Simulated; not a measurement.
# Amorphous SiCO: valence band and core levels, part 3 of 8

Aim: make a small model of amorphous SiCO and see how disorder spreads its core levels and valence spectrum.

DFT, PBEsol, plane-wave PAW, default files, scalar-relativistic.

So far. Step 3 (Dynamics at 3500 K): Beyond half the shortest lattice vector, 3.8 Å, g(r) counts periodic images.

### 4. Dynamics at 1925 K

A short run with the thermostat set to 1925 K, starting from rest and too brief to equilibrate, lets it settle further; the cutoff and mesh are cut down, since only a plausible structure is wanted.

Contents of input.yaml:

```yaml
crystal:
  lattice:
    - [7.5090830355, 0.0, 0.0]
    - [0.0, 7.5090830355, 0.0]
    - [0.0, 0.0, 7.5090830355]
  atoms:
    - { symbol: Si, position: [0.9818300307, 0.733212903, 1.1102302136] }
    - { symbol: Si, position: [0.2232645169, 0.5178495418, 0.330305022] }
    - { symbol: Si, position: [0.8457630969, 0.2318487882, 0.7805450274] }
    - { symbol: Si, position: [0.5815304048, 1.097770352, 0.3705616006] }
    - { symbol: Si, position: [0.3100693479, 0.9051828406, 0.8566154446] }
    - { symbol: Si, position: [0.4710307925, 0.725769383, 0.5001631946] }
    - { symbol: Si, position: [0.6534443203, 0.4750230649, 0.3631633792] }
    - { symbol: Si, position: [0.1947537819, 0.31057812, 1.0023975369] }
    - { symbol: Si, position: [0.0318904511, 1.0287760103, 0.3879680155] }
    - { symbol: Si, position: [0.8670309587, 0.1223351876, 0.1395981042] }
    - { symbol: O, position: [0.4115854949, 0.9276904669, 0.3684593721] }
    - { symbol: O, position: [0.3751907496, 0.4773151817, 0.8059048352] }
    - { symbol: O, position: [0.0033620174, 0.3037228111, 1.1490841109] }
    - { symbol: O, position: [0.7646465541, 0.1183738128, -0.0472881936] }
    - { symbol: O, position: [1.0639047658, 0.6636502905, 0.2957075275] }
    - { symbol: O, position: [0.4240380806, 0.1378896025, 0.5882872379] }
    - { symbol: O, position: [0.6627539261, 0.6824139183, 0.3974479053] }
    - { symbol: O, position: [0.738728162, -0.0300137921, 0.2527854871] }
    - { symbol: O, position: [0.1430632962, 0.3541532212, 0.445262179] }
    - { symbol: O, position: [0.4137723925, 0.7150012544, 0.9344945262] }
    - { symbol: C, position: [0.8032916465, 0.3182492433, 0.3747392264] }
    - { symbol: C, position: [0.3416484465, 0.3451601995, 0.1650907383] }
    - { symbol: C, position: [0.4291606523, 0.6317778957, 0.776122555] }
    - { symbol: C, position: [0.2107401316, 1.0365679432, 1.0198211916] }
    - { symbol: C, position: [0.0782278119, 1.0056444718, 0.1589980864] }
    - { symbol: C, position: [0.968993091, 0.2558412429, 0.441232559] }
    - { symbol: C, position: [0.7734051755, 1.0535291615, 0.6075112788] }
    - { symbol: C, position: [0.4623497526, 1.0548577908, 0.7295231557] }
    - { symbol: C, position: [0.6599709195, 1.0463184835, 0.7363626145] }
    - { symbol: C, position: [0.4977522734, 0.3755266479, 0.2427447988] }
kpoints:
  mp_grid: { grid: [1, 1, 1] }
scf:
  occupations: { method: fermi_dirac, width: 0.1 }
  n_extra_bands: 21
hamiltonian:
  xc: pbesol
  pseudopotentials: { kind: paw }
output:
  forces: true
basis:
  ecutwfc: 320
md:
  timestep: 1.5
  n_steps: 120
  ensemble: nvt_langevin
  temperature: 1925
  seed: 0
```

On the command line:

```console
dft run input.yaml --threads 3 --pin off --max-ram 8192MiB --backend cpu --events-out ev --progress --plain --runs-dir out
```

Numbers of over 12 decimals in the logs are rounded to 6 here.

The program printed:

```text
[...]
Crystal: 30 atoms, lattice volume = 423.410 Å³
Basis set: ecut = 320 eV, 5449 PW (Γ), exchange–correlation on 90×90×90 points (8 copies of the dense FFT grid, shifted against one another)
Bands: 91, of which v1, the nominal top of the filled ones, is band 70 counted from 1 (69 counted from 0)
Symmetry: 1 space group operations
k-points: 1
[...]
SCF iter   1: F=—  HF=-14262.835164 eV  |F-HF|=—  |Δ(HF+E_count)|=         —  Δρ=2.04e-2  dr2=1.76e0  ethr=1.77e-3  ⟨swp⟩=7.0  Hψ=429  notcnv=0  defer=4
[...]
SCF iter  11: F=-14262.432347 eV  HF=-14262.432347 eV  |F-HF|=4.30e-9  |Δ(HF+E_count)|=   1.85e-8  Δρ=2.00e-6  dr2=1.65e-8  ethr=2.14e-11  ⟨swp⟩=5.0  Hψ=326  notcnv=0
SCF 1 converged in 11 iterations: F = -14262.432347 eV  dr2 = 1.65e-8
[...]
md step     0: t =     0.00 fs  T =     0.0 K  F+E_penalty+E_count = -14262.43234655 eV  E_kin = 0.000000 eV  (11 SCF iters)
[...]
SCF iter   8: F=-14262.635828 eV  HF=-14262.635828 eV  |F-HF|=5.08e-9  |Δ(HF+E_count)|=   7.56e-9  Δρ=1.46e-6  dr2=8.65e-9  ethr=2.14e-11  ⟨swp⟩=5.0  Hψ=318  notcnv=0
SCF 2 converged in 8 iterations: F = -14262.635828 eV  dr2 = 8.65e-9
md step     1: t =     1.50 fs  T =   102.3 K  F+E_penalty+E_count = -14262.63582833 eV  E_kin = 0.396705 eV  (8 SCF iters)
[...]
SCF iter   9: F=-14263.214033 eV  HF=-14263.214033 eV  |F-HF|=8.06e-9  |Δ(HF+E_count)|=   5.30e-9  Δρ=1.92e-6  dr2=1.37e-8  ethr=2.14e-11  ⟨swp⟩=5.0  Hψ=317  notcnv=0
SCF 3 converged in 9 iterations: F = -14263.214033 eV  dr2 = 1.37e-8
[...]
md step     2: t =     3.00 fs  T =   339.4 K  F+E_penalty+E_count = -14263.21403317 eV  E_kin = 1.316219 eV  (9 SCF iters)
[... from here on, the SCF cycles and remarks between the steps are left out ...]
md step     3: t =     4.50 fs  T =   545.9 K  F+E_penalty+E_count = -14263.96565278 eV  E_kin = 2.116784 eV  (9 SCF iters)
md step     4: t =     6.00 fs  T =   792.9 K  F+E_penalty+E_count = -14264.73061700 eV  E_kin = 3.074757 eV  (10 SCF iters)
md step     5: t =     7.50 fs  T =   961.3 K  F+E_penalty+E_count = -14265.49882189 eV  E_kin = 3.727659 eV  (8 SCF iters)
md step     6: t =     9.00 fs  T =  1342.6 K  F+E_penalty+E_count = -14266.33205560 eV  E_kin = 5.206245 eV  (8 SCF iters)
md step     7: t =    10.50 fs  T =  1592.7 K  F+E_penalty+E_count = -14267.17497544 eV  E_kin = 6.176248 eV  (8 SCF iters)
md step     8: t =    12.00 fs  T =  1749.2 K  F+E_penalty+E_count = -14267.83578060 eV  E_kin = 6.783000 eV  (8 SCF iters)
md step     9: t =    13.50 fs  T =  1797.0 K  F+E_penalty+E_count = -14268.11967643 eV  E_kin = 6.968224 eV  (8 SCF iters)
md step    10: t =    15.00 fs  T =  1881.6 K  F+E_penalty+E_count = -14268.03037079 eV  E_kin = 7.296444 eV  (10 SCF iters)
md step    11: t =    16.50 fs  T =  1817.3 K  F+E_penalty+E_count = -14267.84088877 eV  E_kin = 7.047218 eV  (8 SCF iters)
md step    12: t =    18.00 fs  T =  1845.3 K  F+E_penalty+E_count = -14267.87054745 eV  E_kin = 7.155725 eV  (8 SCF iters)
md step    13: t =    19.50 fs  T =  1788.6 K  F+E_penalty+E_count = -14268.01602979 eV  E_kin = 6.935866 eV  (7 SCF iters)
md step    14: t =    21.00 fs  T =  1839.7 K  F+E_penalty+E_count = -14268.04661655 eV  E_kin = 7.134052 eV  (8 SCF iters)
md step    15: t =    22.50 fs  T =  1859.2 K  F+E_penalty+E_count = -14267.92349611 eV  E_kin = 7.209523 eV  (9 SCF iters)
md step    16: t =    24.00 fs  T =  1871.0 K  F+E_penalty+E_count = -14267.71398015 eV  E_kin = 7.255331 eV  (8 SCF iters)
md step    17: t =    25.50 fs  T =  1894.9 K  F+E_penalty+E_count = -14267.52593526 eV  E_kin = 7.348054 eV  (8 SCF iters)
md step    18: t =    27.00 fs  T =  1898.3 K  F+E_penalty+E_count = -14267.43266382 eV  E_kin = 7.361047 eV  (8 SCF iters)
md step    19: t =    28.50 fs  T =  1783.6 K  F+E_penalty+E_count = -14267.37656578 eV  E_kin = 6.916262 eV  (8 SCF iters)
md step    20: t =    30.00 fs  T =  1768.3 K  F+E_penalty+E_count = -14267.27040637 eV  E_kin = 6.857107 eV  (10 SCF iters)
md step    21: t =    31.50 fs  T =  1788.4 K  F+E_penalty+E_count = -14267.11787545 eV  E_kin = 6.934903 eV  (7 SCF iters)
md step    22: t =    33.00 fs  T =  1795.9 K  F+E_penalty+E_count = -14266.97008708 eV  E_kin = 6.964213 eV  (8 SCF iters)
md step    23: t =    34.50 fs  T =  1723.7 K  F+E_penalty+E_count = -14266.82451843 eV  E_kin = 6.684091 eV  (8 SCF iters)
md step    24: t =    36.00 fs  T =  1573.6 K  F+E_penalty+E_count = -14266.67869891 eV  E_kin = 6.102185 eV  (8 SCF iters)
md step    25: t =    37.50 fs  T =  1572.7 K  F+E_penalty+E_count = -14266.64725853 eV  E_kin = 6.098423 eV  (8 SCF iters)
md step    26: t =    39.00 fs  T =  1594.4 K  F+E_penalty+E_count = -14266.76207528 eV  E_kin = 6.182778 eV  (8 SCF iters)
md step    27: t =    40.50 fs  T =  1649.2 K  F+E_penalty+E_count = -14266.95993228 eV  E_kin = 6.395396 eV  (7 SCF iters)
md step    28: t =    42.00 fs  T =  1627.1 K  F+E_penalty+E_count = -14267.17161585 eV  E_kin = 6.309546 eV  (7 SCF iters)
md step    29: t =    43.50 fs  T =  1614.7 K  F+E_penalty+E_count = -14267.33109818 eV  E_kin = 6.261671 eV  (7 SCF iters)
md step    30: t =    45.00 fs  T =  1572.2 K  F+E_penalty+E_count = -14267.44443440 eV  E_kin = 6.096685 eV  (9 SCF iters)
md step    31: t =    46.50 fs  T =  1681.1 K  F+E_penalty+E_count = -14267.54731815 eV  E_kin = 6.519125 eV  (7 SCF iters)
md step    32: t =    48.00 fs  T =  1805.9 K  F+E_penalty+E_count = -14267.63320745 eV  E_kin = 7.002948 eV  (7 SCF iters)
md step    33: t =    49.50 fs  T =  1775.8 K  F+E_penalty+E_count = -14267.68260933 eV  E_kin = 6.886196 eV  (7 SCF iters)
md step    34: t =    51.00 fs  T =  1672.2 K  F+E_penalty+E_count = -14267.65066887 eV  E_kin = 6.484325 eV  (7 SCF iters)
md step    35: t =    52.50 fs  T =  1556.0 K  F+E_penalty+E_count = -14267.53232446 eV  E_kin = 6.034031 eV  (7 SCF iters)
md step    36: t =    54.00 fs  T =  1618.3 K  F+E_penalty+E_count = -14267.42054106 eV  E_kin = 6.275529 eV  (8 SCF iters)
md step    37: t =    55.50 fs  T =  1588.0 K  F+E_penalty+E_count = -14267.36034610 eV  E_kin = 6.157790 eV  (8 SCF iters)
md step    38: t =    57.00 fs  T =  1679.4 K  F+E_penalty+E_count = -14267.29770791 eV  E_kin = 6.512243 eV  (8 SCF iters)
md step    39: t =    58.50 fs  T =  1697.6 K  F+E_penalty+E_count = -14267.21688220 eV  E_kin = 6.582908 eV  (8 SCF iters)
[...]
md step    57: t =    85.50 fs  T =  2284.8 K  F+E_penalty+E_count = -14267.16356205 eV  E_kin = 8.859830 eV  (9 SCF iters)
md step    58: t =    87.00 fs  T =  2235.6 K  F+E_penalty+E_count = -14267.10735966 eV  E_kin = 8.669143 eV  (9 SCF iters)
md step    59: t =    88.50 fs  T =  2179.0 K  F+E_penalty+E_count = -14267.01715002 eV  E_kin = 8.449738 eV  (8 SCF iters)
md step    60: t =    90.00 fs  T =  2146.7 K  F+E_penalty+E_count = -14266.96406785 eV  E_kin = 8.324287 eV  (11 SCF iters)
md step    61: t =    91.50 fs  T =  2175.6 K  F+E_penalty+E_count = -14266.99290852 eV  E_kin = 8.436706 eV  (8 SCF iters)
md step    62: t =    93.00 fs  T =  2276.1 K  F+E_penalty+E_count = -14267.08643554 eV  E_kin = 8.826310 eV  (8 SCF iters)
md step    63: t =    94.50 fs  T =  2335.5 K  F+E_penalty+E_count = -14267.24122029 eV  E_kin = 9.056486 eV  (7 SCF iters)
md step    64: t =    96.00 fs  T =  2327.7 K  F+E_penalty+E_count = -14267.36845109 eV  E_kin = 9.026464 eV  (8 SCF iters)
md step    65: t =    97.50 fs  T =  2368.5 K  F+E_penalty+E_count = -14267.44209233 eV  E_kin = 9.184740 eV  (7 SCF iters)
md step    66: t =    99.00 fs  T =  2304.2 K  F+E_penalty+E_count = -14267.43672995 eV  E_kin = 8.935115 eV  (8 SCF iters)
md step    67: t =   100.50 fs  T =  2393.9 K  F+E_penalty+E_count = -14267.32554309 eV  E_kin = 9.283218 eV  (8 SCF iters)
SCF iter   1: F=—  HF=-14267.214245 eV  |F-HF|=—  |Δ(HF+E_count)|=         —  Δρ=1.11e-3  dr2=3.48e-3  ethr=2.24e-5  ⟨swp⟩=4.0  Hψ=256  notcnv=0  defer=2
[...]
SCF iter   8: F=-14267.213379 eV  HF=-14267.213379 eV  |F-HF|=5.94e-9  |Δ(HF+E_count)|=   1.37e-8  Δρ=1.38e-6  dr2=9.55e-9  ethr=2.14e-11  ⟨swp⟩=5.0  Hψ=320  notcnv=0
SCF 69 converged in 8 iterations: F = -14267.213379 eV  dr2 = 9.55e-9
[...]
md step    68: t =   102.00 fs  T =  2277.3 K  F+E_penalty+E_count = -14267.21337884 eV  E_kin = 8.831033 eV  (8 SCF iters)
SCF iter   1: F=—  HF=-14267.164509 eV  |F-HF|=—  |Δ(HF+E_count)|=         —  Δρ=1.02e-3  dr2=3.12e-3  ethr=2.48e-5  ⟨swp⟩=4.0  Hψ=271  notcnv=0  defer=2
[...]
SCF iter   2: F=—  HF=-14267.164109 eV  |F-HF|=—  |Δ(HF+E_count)|=   3.99e-4  Δρ=4.99e-4  dr2=1.28e-3  ethr=2.23
```

Wall time 2.1 min (3 threads of Intel Xeon at 2.80GHz (Skylake/Cascade Lake), shared host); peak memory 0.45 GiB.

Rows from the run:

```
time (fs)  T (K)  potential (meV/atom)
      0.0      0                   0.0
     12.0   1749                -180.1
     24.0   1871                -176.1
     36.0   1574                -141.5
     48.0   1806                -173.4
     60.0   1905                -156.5
     72.0   1699                -122.3
     84.0   2227                -156.0
     96.0   2328                -164.5
    108.0   2137                -177.7
    120.0   1876                -183.2
    132.0   1849                -175.8
    144.0   1853                -226.0
    156.0   1849                -242.1
    168.0   2161                -277.2
    180.0   2000                -292.1
```

Mean square displacement at the end: Si 0.61 Å², O 0.63 Å², C 0.69 Å².

Positions (Å) and forces (eV/Å) at 180.0 fs:

```xyz
30
Lattice="7.509 0.000 0.000 0.000 7.509 0.000 0.000 0.000 7.509" Properties=species:S:1:pos:R:3:forces:R:3 pbc="T T T"
Si    7.775    6.467    8.052   -0.120   -3.002   -0.909
Si    2.054    4.511    2.103   -0.255   -2.322    2.023
Si    7.641    1.589    5.925   -2.892   -1.725   -0.189
Si    4.361    8.387    2.207   -3.119   -1.902    0.386
Si    2.572    7.582    5.574   -2.177   -1.515    0.899
Si    3.474    5.901    3.181    0.576   -0.091    0.206
Si    5.275    3.469    2.413    1.144   -2.442   -0.759
Si    1.816    2.805    7.031    1.910   -0.294    2.558
Si    0.481    7.653    4.202    1.033    0.782   -1.273
Si    6.568    1.116    0.788    1.571    0.042    3.739
O     3.269    7.159    2.097   -0.399   -0.898   -0.576
O     2.798    3.376    5.890    1.774    2.624   -2.753
O     0.289    3.075    6.524    0.613    3.724    0.085
O     6.177    1.405   -0.699   -0.922    0.150   -1.710
O     8.227    5.172    1.513   -0.532    0.121   -0.414
O     4.352    1.130    3.788   -0.435   -0.772    2.740
O     4.805    4.925    2.529   -0.669    3.743    1.721
O     5.641    0.107    1.752    2.740   -1.203   -2.181
O     1.445    2.999    3.311   -2.825   -0.653   -2.298
O     2.683    5.625    6.120   -0.204    0.065   -0.661
C     6.750    2.470    2.101   -0.396    1.318   -0.032
C     2.984    3.248    1.083   -2.671    0.119   -0.892
C     3.120    4.722    5.313   -1.032   -0.866    1.813
C     1.424    8.474    7.102    2.546   -0.666   -0.823
C     0.912    8.038    0.895   -0.571    2.135    0.744
C     7.910    2.168    2.775    3.399    0.637    0.739
C     6.555    6.947    5.099    1.442   -0.450   -0.451
C     4.068    7.244    4.530    1.313    1.393   -0.329
C     5.321    6.883    5.028   -0.699    0.040   -0.298
C     3.944    2.468    1.629   -0.142    1.909   -1.102
```

The pair distribution g(r) has structure finer than the step of the table below, so its rows give means over 0.25 Å, whole bins alone (the curve runs from 0.0329 to 5.22 Å). Peaks (Å: height): Si–Si 2.267: 2.99, 2.530: 2.00, 3.055: 2.47, 4.566: 2.15; Si–O 1.610: 10.4, 2.004: 2.07, 3.449: 2.69, 5.026: 2.00; Si–C 1.873: 6.95, 2.464: 1.90, 2.858: 2.59, 4.764: 1.72; O–O 2.267: 1.75, 2.595: 2.47, 2.924: 2.70, 3.515: 2.70; O–C 1.281: 3.90, 2.530: 1.50, 2.792: 2.55, 3.252: 2.18.

From the last frames. The pair distribution g(r) by r; means over each step:

```
r (Å)  Si–Si     Si–O    Si–C    O–O     O–C
 1.00      0        0       0      0       0
 1.25      0        0       0      0    1.69
 1.50      0     2.84  0.0348      0    1.14
 1.75      0     4.16    2.67      0  0.0499
 2.00      0    0.654    2.43      0  0.0880
 2.25   1.23  0.00933   0.197   1.09   0.209
 2.50   1.56   0.0161    1.12   1.18   0.918
 2.75  0.904    0.767    1.50   1.19    1.78
 3.00   1.61    0.806    1.27  0.884    1.74
 3.25  0.713    0.988   0.872  0.513    1.86
 3.50  0.927     1.59   0.809   1.28   0.811
 3.75  0.221     1.22   0.644  0.851   0.743
 4.00  0.999     1.02    1.26  0.957   0.986
 4.25   1.10    0.925   0.921  0.849   0.995
 4.50   1.04    0.775   0.857  0.589    1.01
 4.75  0.613    0.831    1.04   1.09   0.866
 5.00   1.17     1.58   0.788  0.974   0.943
```

Beyond half the shortest lattice vector, 3.8 Å, g(r) counts periodic images.

Numbers from this step:

- free energy: -14271.1952 eV
- energy at zero smearing: -14271.1484 eV
- smearing term TS: 0.09370 eV
- Fermi energy: 4.996 eV
- gap by band count: 0.5445 eV

(Continued in part 4 of 8.)

[Logs are printed without paths, hosts, clocks, repeated set-up lines and the standing remarks that a program may print on its own settings, such as how far it seeks lower states.]

[Hosts, paths, dates, database ids (printed as entryN), source tags and the programs' standing remarks are cut or masked in the printed files.]

[Maps of the electrostatic potential energy from the program leave out the sawtooth potential of an applied field or a dipole correction, so their vacuum need not be flat; work functions include it.]
